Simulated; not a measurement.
Species: C3H6F2, SMILES `C(CC)(F)F` (C–C–C–F torsion 179°) (charge 0, multiplicity 1), formula C$_{3}$H$_{6}$F$_{2}$.

How many basis functions does frozen-core CCSD(T)/def2-TZVPP // B3LYP-D3(BJ)/def2-TZVP run with an electronic-structure code use, how many core orbitals are frozen, and how many electrons are correlated?

239 basis functions and 5 frozen orbitals, which leaves 32 correlated electrons. Core time is of the order of minutes.
